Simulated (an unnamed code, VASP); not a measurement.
# Cross-check of NaGeCl3 between VASP and the unnamed code, part 2 of 2

Wanted: the spread between two codes on one cell, functional and k mesh. The cell is generated by rule, not measured, and may not be a known phase. The cell is taken from a series of runs on this material, whose earlier steps may have relaxed, scaled, displaced or heated it; both programs get it as it stands.

VASP 6.6.1 and the unnamed code.

So far: The structure; the unnamed code: relaxation of cell and atoms, PBEsol, pair 1.

### 3. VASP: relaxation of cell and atoms, PBEsol, pair 1

Level of this step: PBEsol; plane waves and PAW (Na_pv, Ge_d, Cl); invented cell (VASP).

The same cell, functional and mesh now go to VASP, with its own data sets.

Lines of VASP's logs that name or quote its potential files are left out.

INCAR

```
SYSTEM = NaGeCl3
PREC = Accurate
ENCUT = 500
EDIFF = 1E-07
NELM = 120
ISMEAR = 0
SIGMA = 0.01
LREAL = .FALSE.
ALGO = Normal
GGA = PS
NBANDS = 27
LORBIT = 11
LWAVE = .FALSE.
LCHARG = .FALSE.
ISIF = 3
IBRION = 2
NSW = 80
EDIFFG = -0.005
LASPH = .TRUE.
GGA_COMPAT = .FALSE.
NELMIN = 4
EFERMI = MIDGAP
KPAR = 2
```

POSCAR

```
NaGeCl3
1.0
    3.6095570000      2.0839780000      3.3783410000
   -3.6095570000      2.0839780000      3.3783410000
    0.0000000000     -4.1679570000      3.3783410000
Na Ge Cl
1 1 3
Direct
    0.8718103261      0.8718103261      0.8718101169
    0.4956128572      0.4956128572      0.4956126480
    0.5305879645      0.0466470251      0.5305877553
    0.0466470251      0.5305879645      0.5305877553
    0.5305879645      0.5305879645      0.0466468159
```

KPOINTS

```
Automatic mesh
0
Gamma
6 6 6
0 0 0
```

The projector-augmented-wave data sets are Na_pv, Ge_d and Cl (PBE family, release 64).

Command:

```bash
$ mpirun -np 2 vasp_std
```

Numbers of over 12 decimals in the logs are rounded to 6 here.

The log of the run:

```text
[banner, memory and clock lines left out]
running    2 mpi-ranks, on    1 nodes
 distrk:  each k-point on    1 cores,    2 groups
 distr:  one band on    1 cores,    1 groups

 POSCAR found type information on POSCAR NaGeCl
 POSCAR found :  3 types and       5 ions
|                                                                             |
|               ----> ADVICE to this user running VASP <----                  |
|                                                                             |
|     You enforced a specific xc type in the INCAR file but a different       |
|     [... a line on the potential file left out ...]
|     I HOPE YOU KNOW WHAT YOU ARE DOING!                                     |
|                                                                             |

 LDA part: xc-table for (Slater+PW92), standard interpolation
 POSCAR, INCAR and KPOINTS ok, starting setup
 FFT: planning ... GRIDC
 FFT: planning ... GRID_SOFT
 FFT: planning ... GRID
 WAVECAR not read
 entering main loop
       N       E                     dE             d eps       ncg     rms          rms(c)
DAV:   1     0.410433639772E+03    0.41043E+03   -0.19761E+04  2056   0.212E+03
DAV:   2     0.440250526074E+02   -0.36641E+03   -0.35564E+03  2040   0.574E+02
DAV:   3    -0.155206927337E+02   -0.59546E+02   -0.59049E+02  2034   0.166E+02
DAV:   4    -0.183948589083E+02   -0.28742E+01   -0.28634E+01  2143   0.451E+01
DAV:   5    -0.184769506782E+02   -0.82092E-01   -0.82042E-01  2246   0.711E+00    0.714E+00
DAV:   6    -0.179491121768E+02    0.52784E+00   -0.10023E+00  2409   0.709E+00    0.449E+00
DAV:   7    -0.179121535909E+02    0.36959E-01   -0.27730E-01  2206   0.287E+00    0.182E+00
DAV:   8    -0.179198692702E+02   -0.77157E-02   -0.32123E-02  2023   0.162E+00    0.188E-01
DAV:   9    -0.179229241973E+02   -0.30549E-02   -0.48050E-03  2165   0.627E-01    0.129E-01
DAV:  10    -0.179253537615E+02   -0.24296E-02   -0.20405E-03  1775   0.278E-01    0.339E-02
DAV:  11    -0.179256753510E+02   -0.32159E-03   -0.25625E-04  2254   0.138E-01    0.262E-02
DAV:  12    -0.179257237648E+02   -0.48414E-04   -0.45039E-05  2071   0.431E-02    0.974E-03
DAV:  13    -0.179257341642E+02   -0.10399E-04   -0.74623E-06  2060   0.162E-02    0.436E-03
DAV:  14    -0.179257361963E+02   -0.20321E-05   -0.10825E-06  1718   0.688E-03    0.168E-03
DAV:  15    -0.179257365592E+02   -0.36287E-06   -0.29700E-07  1717   0.391E-03    0.447E-04
DAV:  16    -0.179257365858E+02   -0.26617E-07   -0.34494E-08  1452   0.145E-03
   1 F= -.17925737E+02 E0= -.17925737E+02  d E =-.179257E+02
[... from here on, the cycles between the ionic steps are left out ...]
   2 F= -.17925763E+02 E0= -.17925763E+02  d E =-.267018E-04
   3 F= -.17925764E+02 E0= -.17925764E+02  d E =-.278785E-04
   4 F= -.17925766E+02 E0= -.17925766E+02  d E =-.295687E-04
   5 F= -.17925769E+02 E0= -.17925769E+02  d E =-.322310E-04
   6 F= -.17925771E+02 E0= -.17925771E+02  d E =-.348179E-04
   7 F= -.17925793E+02 E0= -.17925793E+02  d E =-.220159E-04
   8 F= -.17925819E+02 E0= -.17925819E+02  d E =-.475223E-04
   9 F= -.17925835E+02 E0= -.17925835E+02  d E =-.158533E-04
  10 F= -.17925861E+02 E0= -.17925861E+02  d E =-.417840E-04
  11 F= -.17925835E+02 E0= -.17925835E+02  d E =-.158745E-04
  12 F= -.17925864E+02 E0= -.17925864E+02  d E =-.446170E-04
 curvature:  -2.22 expect dE=-0.669E-04 dE for cont linesearch -0.859E-07
 trial: gam= 2.79642 g(F)=  0.622E-05 g(S)=  0.239E-04 ort =-0.907E-06 (trialstep = 0.388E+00)
 search vector abs. value=  0.191E-03
 bond charge predicted
       N       E                     dE             d eps       ncg     rms          rms(c)
DAV:   1    -0.179258697207E+02   -0.61336E-05   -0.40967E-03  1761   0.313E-01    0.257E-02
DAV:   2    -0.179258761302E+02   -0.64095E-05   -0.12728E-04  2358   0.885E-02    0.125E-02
DAV:   3    -0.179258734008E+02    0.27294E-05   -0.46438E-06  2454   0.167E-02    0.690E-03
DAV:   4    -0.179258726757E+02    0.72507E-06   -0.18555E-06  2601   0.999E-03    0.153E-03
DAV:   5    -0.179258726974E+02   -0.21687E-07   -0.36474E-07  1619   0.467E-03
  13 F= -.17925873E+02 E0= -.17925873E+02  d E =-.915442E-05
 trial-energy change:   -0.000009  1 .order   -0.000009   -0.000011   -0.000008
 step:   1.4676(harm=  1.4676)  dis= 0.00325  next Energy=   -17.925884 (dE=-0.202E-04)
 reached required accuracy - stopping structural energy minimisation
```

OUTCAR, selected parts (step 3):

```text
ion  position               nearest neighbor table
   1  0.872  0.872  0.872-
   2  0.496  0.496  0.496-   5 2.39   4 2.39   3 2.39
   3  0.531  0.047  0.531-   2 2.39
   4  0.047  0.531  0.531-   2 2.39
   5  0.531  0.531  0.047-   2 2.39

  LATTYP: Found a trigonal (rhomboedric) cell.
 ALAT       =     5.3651704496
 COS(alpha) =     0.0947453663

 Subroutine GETGRP returns: Found  6 space group operations
 (whereof  6 operations were pure point group operations)

The static configuration has the point symmetry C_3v.

 Found     32 irreducible k-points:

   k-points           NKPTS =     32   k-points in BZ     NKDIM =     32   number of bands    NBANDS=     27

   dimension x,y,z NGX =    40 NGY =   40 NGZ =   40
   dimension x,y,z NGXF=    80 NGYF=   80 NGZF=   80

   ENCUT  =  500.0 eV  36.75 Ry    6.06 a.u.   9.78  9.78  9.78*2*pi/ulx,y,z

   NELECT =      42.0000    total number of electrons

 k-points in reciprocal lattice and weights: Automatic mesh
   0.00000000  0.00000000  0.00000000       0.005
   0.16666667  0.00000000 -0.00000000       0.028
   0.33333333  0.00000000 -0.00000000       0.028
   0.50000000  0.00000000  0.00000000       0.014
   0.16666667  0.16666667 -0.00000000       0.028
   0.33333333  0.16666667 -0.00000000       0.056
   0.50000000  0.16666667  0.00000000       0.056
  -0.33333333  0.16666667  0.00000000       0.056
  -0.16666667  0.16666667  0.00000000       0.028
[...]
-0.33333333  0.50000000  0.33333333       0.028
   0.50000000  0.50000000  0.50000000       0.005

 average (electrostatic) potential at core
       1 -48.6876       2 -78.0965       3 -94.7126       4 -94.7126       5 -94.7126

 E-fermi :   1.9568

 k-point     1 :       0.0000    0.0000    0.0000
  band No.  band energies     occupation
    ...
     17      -2.1191      2.00000
     18      -1.9542      2.00000
     19      -1.6861      2.00000
     20      -1.6861      2.00000
     21      -1.5403      2.00000
     22       3.6009      0.00000
     23       5.7425      0.00000
     24       6.3072      0.00000
     25       6.3072      0.00000
     26       6.9498      0.00000
    ...

 k-point     2 :       0.1667    0.0000   -0.0000
  band No.  band energies     occupation
    ...
     17      -2.1314      2.00000
     18      -1.9578      2.00000
     19      -1.7264      2.00000
     20      -1.6570      2.00000
     21      -1.5828      2.00000
     22       3.8362      0.00000
     23       5.6214      0.00000
     24       6.0150      0.00000
     25       6.2576      0.00000
     26       6.7755      0.00000
    ...

 k-point     3 :       0.3333    0.0000   -0.0000
  band No.  band energies     occupation
    ...
     17      -2.1783      2.00000
     18      -2.0504      2.00000
     19      -1.8695      2.00000
     20      -1.6129      2.00000
     21      -1.1713      2.00000
     22       4.3822      0.00000
     23       4.5430      0.00000
     24       5.9379      0.00000
     25       6.1935      0.00000
     26       6.3666      0.00000
    ...

  Total        0.0228304      0.0228303      0.0143423      0.0000000     -0.0000000      0.0000000
  in kB        0.2414308      0.2414308      0.1516694      0.0000000     -0.0000000      0.0000000
  external PRESSURE =       0.2115103 kB  Pullay stress =       0.0000000 kB

  energy-cutoff  :      500.00
  volume of cell :      151.51
      direct lattice vectors                 reciprocal lattice vectors
     3.604311230  2.080949357  3.366629609     0.138722760  0.080091637  0.099010999
    -3.604311230  2.080949357  3.366629609    -0.138722760  0.080091637  0.099010999
     0.000000000 -4.161899709  3.366629607     0.000000000 -0.160183274  0.099010975

 POSITION                                       TOTAL-FORCE (eV/Angst)
 -----------------------------------------------------------------------------------
      0.00000      0.00000      8.81672        -0.000000     -0.000000      0.003517
      0.00000      0.00000      5.00917        -0.000000      0.000000     -0.001110
      1.74521     -1.00760      3.72461         0.004043     -0.002334     -0.000802
     -1.74521     -1.00760      3.72461        -0.004043     -0.002334     -0.000802
      0.00000      2.01519      3.72461        -0.000000      0.004668     -0.000802
 -----------------------------------------------------------------------------------
    total drift:                               -0.000000     -0.003354     -0.002778

  FREE ENERGIE OF THE ION-ELECTRON SYSTEM (eV)
  ---------------------------------------------------
  free  energy   TOTEN  =       -17.9258726974 eV

  energy  without entropy=      -17.9258726974  energy(sigma->0) =      -17.92587270

 reached required accuracy - stopping structural energy minimisation

 total charge
# of ion       s       p       d       tot
------------------------------------------
    1        0.031   5.969   0.000   6.001
    2        1.366   0.683  10.050  12.100
    3        1.594   3.495   0.000   5.088
    4        1.594   3.495   0.000   5.088
    5        1.594   3.495   0.000   5.088
--------------------------------------------------
tot          6.178  17.137  10.050  33.365

[... 3 further parts left out ...]
```

The run keeps the 6 symmetry operations of its start, so it cannot find a distortion of lower symmetry.

### 4. Comparison

Known differences besides the potentials themselves: fixed occupations in the unnamed code, narrow Gaussian smearing in VASP; the data sets hold 44 valence electrons in the unnamed code (on its default PAW (the set named soft_2) files) and 42 in VASP; the cutoff is 420 eV in the unnamed code and 500 eV in VASP; the unnamed code makes its cores anew for this functional, VASP keeps those of its PBE data sets; the unnamed code adds a Pulay correction to the stress that steers its cell, VASP none. Total energies have different zeros and are not compared.

Both answers:

| quantity | unnamed code | VASP | difference |
| --- | --- | --- | --- |
| volume (Å³) | 152.48 | 151.51 | +0.64 % |
| edge a after relaxation, in the typed setting (Å) | 5.365 | 5.353 | +0.23 % |

### 5. VASP: relaxation of cell and atoms, PBEsol, pair 2

The relaxed volume is the usual yardstick between codes: in a stiff, nearly cubic crystal its relative difference is about their pressure difference at one cell divided by the bulk modulus. Its start cell is another than that of the pair before, and may be another structure of the material.

Changes to INCAR since step 3:

```diff
@@ -6,3 +6,3 @@
 ISMEAR = 0
-SIGMA = 0.01
+SIGMA = 0.02
 LREAL = .FALSE.
```

POSCAR

```
NaGeCl3
1.0
    5.1409570000      0.0000000000      0.0000000000
    0.0000000000      5.1409570000      0.0000000000
    0.0000000000      0.0000000000      5.1409570000
Na Ge Cl
1 1 3
Direct
    0.0000000000      0.0000000000      0.0000000000
    0.5000000000      0.5000000000      0.5000000000
    0.5000000000      0.5000000000      0.0000000000
    0.5000000000      0.0000000000      0.5000000000
    0.0000000000      0.5000000000      0.5000000000
```

KPOINTS is that of step 3.

Command:

```bash
$ mpirun -np 2 vasp_std
```

The log of the run:

```text
[banner, memory and clock lines left out]
running    2 mpi-ranks, on    1 nodes
[...]
[... a notice as in an earlier step ...]

 LDA part: xc-table for (Slater+PW92), standard interpolation
 POSCAR, INCAR and KPOINTS ok, starting setup
[...]
entering main loop
       N       E                     dE             d eps       ncg     rms          rms(c)
DAV:   1     0.424369878459E+03    0.42437E+03   -0.19761E+04  1297   0.220E+03
DAV:   2     0.476092800442E+02   -0.37676E+03   -0.36409E+03  1243   0.628E+02
DAV:   3    -0.150123870425E+02   -0.62622E+02   -0.61660E+02  1290   0.171E+02
DAV:   4    -0.181256151177E+02   -0.31132E+01   -0.31009E+01  1306   0.460E+01
[...]
DAV:  12    -0.176608268574E+02   -0.11810E-05   -0.11595E-05  1378   0.347E-02    0.525E-03
DAV:  13    -0.176608271604E+02   -0.30299E-06   -0.20290E-06  1372   0.153E-02    0.142E-03
DAV:  14    -0.176608271519E+02    0.84456E-08   -0.16873E-07  1083   0.338E-03
   1 F= -.17660827E+02 E0= -.17660827E+02  d E =-.176608E+02
[...]
DAV:   8    -0.176613196915E+02    0.38244E-07   -0.19220E-08   679   0.154E-03
   2 F= -.17661320E+02 E0= -.17661320E+02  d E =-.492540E-03
 trial-energy change:   -0.000493  1 .order   -0.000485   -0.000763   -0.000207
 step:   1.3374(harm=  1.3736)  dis= 0.00000  next Energy=   -17.661355 (dE=-0.528E-03)
[...]
N       E                     dE             d eps       ncg     rms          rms(c)
DAV:   1    -0.176621779760E+02   -0.85825E-03   -0.15179E-02  1496   0.142E+00    0.179E-01
DAV:   2    -0.176615078250E+02    0.67015E-03   -0.11743E-03  1454   0.322E-01    0.748E-02
DAV:   3    -0.176613698966E+02    0.13793E-03   -0.33750E-04  1454   0.179E-01    0.361E-02
DAV:   4    -0.176613579717E+02    0.11925E-04   -0.14026E-05  1454   0.270E-02    0.129E-02
DAV:   5    -0.176613570520E+02    0.91978E-06   -0.25453E-06  1175   0.957E-03    0.305E-03
DAV:   6    -0.176613573102E+02   -0.25826E-06   -0.21828E-07  1038   0.622E-03    0.114E-03
DAV:   7    -0.176613574662E+02   -0.15593E-06   -0.27449E-08   630   0.152E-03    0.285E-04
DAV:   8    -0.176613574495E+02    0.16644E-07   -0.79762E-09   594   0.916E-04
   3 F= -.17661357E+02 E0= -.17661357E+02  d E =-.530298E-03
[...]
reached required accuracy - stopping structural energy minimisation
```

OUTCAR, selected parts (step 5):

```text
  Total       -0.0032609     -0.0032609     -0.0032609      0.0000000      0.0000000      0.0000000
  in kB       -0.0386943     -0.0386943     -0.0386943      0.0000000      0.0000000      0.0000000
  external PRESSURE =      -0.0386943 kB  Pullay stress =       0.0000000 kB

 POSITION                                       TOTAL-FORCE (eV/Angst)
 -----------------------------------------------------------------------------------
      0.00000      0.00000      0.00000         0.000000      0.000000      0.000000
      2.56509      2.56509      2.56509        -0.000000      0.000000      0.000000
      2.56509      2.56509     -0.00000         0.000000      0.000000      0.000000
      2.56509     -0.00000      2.56509         0.000000     -0.000000      0.000000
     -0.00000      2.56509      2.56509         0.000000     -0.000000      0.000000
 -----------------------------------------------------------------------------------
    total drift:                                0.000000      0.000000     -0.000000

  FREE ENERGIE OF THE ION-ELECTRON SYSTEM (eV)
  ---------------------------------------------------
  free  energy   TOTEN  =       -17.6613574495 eV

  energy  without entropy=      -17.6613574495  energy(sigma->0) =      -17.66135745

[... 1 part as in an earlier step ...]

[... 3 further parts left out ...]
[key lines of the parts left out:]
E-fermi :   3.1031
```

### 6. The unnamed code: relaxation of cell and atoms, PBEsol, pair 2

The same cell, functional, mesh and smearing now go to the unnamed code, which takes its cutoff from its data sets.

The cell is taken from a series of runs on this material, whose earlier steps may have relaxed, scaled, displaced or heated it; both programs get it as it stands.

input.yaml

```yaml
crystal:
  lattice:
    - [5.1409570405, 0.0, 0.0]
    - [0.0, 5.1409570405, 0.0]
    - [0.0, 0.0, 5.1409570405]
  atoms:
    - { symbol: Na, position: [0.0, 0.0, 0.0] }
    - { symbol: Ge, position: [0.5, 0.5, 0.5] }
    - { symbol: Cl, position: [0.5, 0.5, 0.0] }
    - { symbol: Cl, position: [0.5, 0.0, 0.5] }
    - { symbol: Cl, position: [0.0, 0.5, 0.5] }
kpoints:
  mp_grid: { grid: [6, 6, 6] }
hamiltonian:
  xc: pbesol
scf:
  occupations: { method: gaussian, width: 0.02 }
output:
  forces: true
  stress: true
  eigenvalues: true
relax:
  adjacent_minimum: "off"
  f_tol: 0.005
  max_steps: 80
  cell: { stress_tol: 0.05 }
```

Command:

```bash
$ dft run input.yaml --threads 8 --pin off --max-ram 14336MiB --backend cpu --events-out ev --progress --plain --runs-dir out
```

The log of the run:

```text
[...]
Crystal: 5 atoms, lattice volume = 135.873 Å³
Basis set: ecut = 420 eV, 2601 PW (Γ), exchange–correlation on 72×72×72 points (8 copies of the dense FFT grid, shifted against one another)
Bands: 27, of which v1, the nominal top of the filled ones, is band 22 counted from 1 (21 counted from 0)
Symmetry: 48 space group operations
[...]
k-points: 20 of 216
[...]
--- Relaxed structure (3 steps of the walk, 3 accepted, 1 SCFs on fresh bases) ---
[...]
cell:  # Å, volume = 135.1457 Å³
    - [5.131772, 0, 0]
    - [0, 5.131772, 0]
    - [0, 0, 5.131772]
  atoms:
    - { symbol: Na, position: [0, 0, 0] }
    - { symbol: Ge, position: [0.5, 0.5, 0.5] }
    - { symbol: Cl, position: [0.5, 0.5, 0] }
    - { symbol: Cl, position: [0.5, 0, 0.5] }
    - { symbol: Cl, position: [0, 0.5, 0.5] }
[key lines of the parts left out:]
SCF converged after 4 iterations
Free energy (F): -8917.139934 eV
Fermi energy:    4.738307 eV
P = ⅓ Tr σ = 0.0004 GPa (0.004 kbar)
```

It took 6 s on 8 threads of Arm Neoverse N1, shared host; peak memory 0.56 GiB.

### 7. Differences

What differs besides the data sets and the points named for the pairs above, as far as they apply: the data sets hold 44 valence electrons in the unnamed code (on its default PAW (the set named soft_2) files) and 42 in VASP. Total energies have different zeros and are not compared.

Both answers:

| quantity | unnamed code | VASP | difference |
| --- | --- | --- | --- |
| volume (Å³) | 135.15 | 135.02 | +0.09 % |
| edge a after relaxation, in the typed setting (Å) | 5.132 | 5.130 | +0.03 % |

### 8. Outcome

```json
{
  "difference in volume (relaxation of cell and atoms, PBEsol, pair 1)": "0.64 %",
  "difference in volume (relaxation of cell and atoms, PBEsol, pair 2)": "0.093 %"
}
```

**Reading.** The difference in volume is 0.64 % (relaxation of cell and atoms, PBEsol, pair 1), within the 1.2 % picked in this series as the mark of a large difference, as far as the stopping tolerances let one tell. The data sets hold unlike numbers of valence electrons (44 in the unnamed code and 42 in VASP), so part of the differences may come from the potentials. How closely two codes agree says nothing of how well the functional describes the real material.

[Lines on the potential files, build, host, timing and source positions are cut from VASP's logs without a mark.]

[Logs are printed without paths, hosts, clocks, repeated set-up lines and the standing remarks that a program may print on its own settings, such as how far it seeks lower states.]

[Hosts, paths, dates, database ids (printed as entryN), source tags and the programs' standing remarks are cut or masked in the printed files.]

[VASP runs that did not converge can be left out without a line of their own.]
